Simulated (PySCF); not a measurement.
Gas-phase reaction: SnCl₂ + 2 CCl₃ ⇌ SnCl₄ + C₂Cl₄

Method: PySCF energies plus ideal-gas RRHO corrections (1 bar). † marks an energy on the PBE0/def2-TZVP geometry and frequencies; other levels use their own. CCSD(T) freezes the core. Open shells (unrestricted): CCl₃ (multiplicity 2); the rest are closed-shell singlets. Sn: scalar-relativistic def2 core potential, no spin-orbit coupling. CCSD(T) isn't extrapolated to the basis-set limit.

ωB97X-V/def2-TZVP† gives ΔH°(298 K) = -435 kJ.

What do M06-2X/def2-TZVP†, CCSD(T)/def2-SVP†, PBE/def2-SVP give?

M06-2X/def2-TZVP†: -465 kJ; CCSD(T)/def2-SVP†: -460 kJ; PBE/def2-SVP: -394 kJ. For scale, ΔH°(298 K) is -435 kJ at this level, -442 kJ at ωB97M-V/def2-TZVP†, and runs from -501 to -303 kJ over the 18 levels computed.
